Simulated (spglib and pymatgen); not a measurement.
## LaAsIr structure problem

```yaml
crystal:
  lattice:
    - [-2.10792, 2.10792, 7.47954]
    - [2.10792, -2.10792, 7.47954]
    - [2.10792, 2.10792, -7.47954]
  atoms:
    - { symbol: La, position: [0.24820, 0.74820, 0.50000] }
    - { symbol: La, position: [0.49820, 0.49820, 0.00000] }
    - { symbol: As, position: [0.82744, 0.32744, 0.50000] }
    - { symbol: As, position: [0.07744, 0.07744, 0.00000] }
    - { symbol: Ir, position: [0.66236, 0.16236, 0.50000] }
    - { symbol: Ir, position: [0.91236, 0.91236, 0.00000] }
```

Question: Give it as an XYZ file.

Answer: 
```xyz
6
Lattice="-2.1079 2.1079 7.4795 2.1079 -2.1079 7.4795 2.1079 2.1079 -7.4795" Properties=species:S:1:pos:R:3 pbc="T T T"
La     2.1079     0.0000     3.7128
La     0.0000     0.0000     7.4526
As     0.0000     2.1079     4.8982
As     0.0000     0.0000     1.1584
Ir     0.0000     2.1079     2.4288
Ir     0.0000     0.0000    13.6481
```

Structure: Materials Project mp-1071028, relaxed with DFT. (spglib and pymatgen; tolerance 0.01 Å.)
